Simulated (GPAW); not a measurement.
Worked example: self-consistent single point of Si (R-3m, 2 atoms in the cell) in GPAW.

Method: PBEsol, GPAW PAW datasets PBEsol (made by gpaw-setup) (plane waves; GPAW).

```
Si
1.0
    0.00000     2.70735     2.70735
    2.70735     0.00000     2.70735
    2.70735     2.70735     0.00000
Si
2
Direct
  0.00533   0.00533   0.00533
  0.25000   0.25000   0.25000
```

Reference input (self-consistent single point, DFT PBEsol, plane waves, GPAW PAW datasets PBEsol (made by gpaw-setup)): mode = pw; ecut = 600 eV; xc = PBEsol; kpts = 5 5 5; mesh shift (steps) = 0 0 0; occupations.name = fermi-dirac; occupations.width = 0.01 eV; nbands = -8; convergence.forces = 0.001 eV/Å; convergence.bands = -6; symmetry.symmorphic = false; symmetry.tolerance = 0.0005. This run's input differs from it in these lines:

```diff
@@ -14,3 +14,3 @@
             xc='PBEsol',
-            kpts=(5, 5, 5),
+            kpts=(7, 7, 7),
             occupations={'name': 'fermi-dirac', 'width': 0.01},
```

Output, abridged:

```
     iter     time        total  log10-change:
                         energy   eigst   dens  force
iter:   1 --:--:--   -11.595177   +0.62
iter:   2 --:--:--   -11.582171   -0.95  -0.79
iter:   3 --:--:--   -11.485910   -1.61  -0.81
iter:   4 --:--:--   -11.449397   -3.02  -1.31
iter:   5 --:--:--   -11.453388   -3.11  -1.59
iter:   6 --:--:--   -11.449681c  -3.72  -1.80
iter:   7 --:--:--   -11.449678c  -5.73  -3.02
iter:   8 --:--:--   -11.449695c  -6.08  -2.98
iter:   9 --:--:--   -11.449694c  -7.45c -3.61
iter:  10 --:--:--   -11.449694c  -8.92c -4.08c
iter:  11 --:--:--   -11.449694c  -8.23c -4.13c -3.01c
Converged after 11 iterations.

Dipole moment: (-3.405753, -3.405753, -3.405753) |e|*Ang

Energy contributions relative to reference atoms: (reference = -15743.393420)

Kinetic:        +16.377855
Potential:      -14.377117
External:        +0.000000
XC:             -13.425689
Entropy (-ST):   -0.000000
Local:           -0.024743
SIC:             +0.000000
--------------------------
Free energy:    -11.449694
Extrapolated:   -11.449694

Showing only first 2 kpts
 Kpt  Band  Eigenvalues  Occupancy
  0     2      5.49533    2.00000
  0     3      5.49533    2.00000
  0     4      7.78850    0.00000
  0     5      7.78850    0.00000

  1     2      3.29978    2.00000
  1     3      4.85126    2.00000
  1     4      8.31306    0.00000
  1     5      8.73336    0.00000

Fermi level: 5.63417

Gap: 0.289 eV
Transition (v -> c):
   [... lines left out ...]
Direct/indirect transitions are different
Direct gap: 2.293 eV
Transition at: (s=0, k=0, n=3, [0.00, 0.00, 0.00])
Energy (eV): -11.449694

Forces in eV/Ang:
  0 Si   -0.42969   -0.42969   -0.42969
  1 Si    0.42966    0.42966    0.42966

Stress tensor:
    -0.008678    -0.008041    -0.008041
    -0.008041    -0.008678    -0.008041
    -0.008041    -0.008041    -0.008678
Stress (GPa, Voigt): [-1.3903 -1.3903 -1.3903 -1.2883 -1.2883 -1.2883]
```

The run converged in 11 iterations. GPAW prints stress with tension positive. Against the reference run the free energy drops by 29.5 meV/atom, the pressure goes from 1.60 to 1.39 GPa, the largest force hardly changes (0.753 to 0.744 eV/Å) and the gap on the mesh hardly changes (0.294 to 0.289 eV).

The starting cell has typed, rounded lattice constants, without a prior relaxation at this level. Its lattice was rescaled by up to half a per cent. One atom was moved a little off its site on purpose.
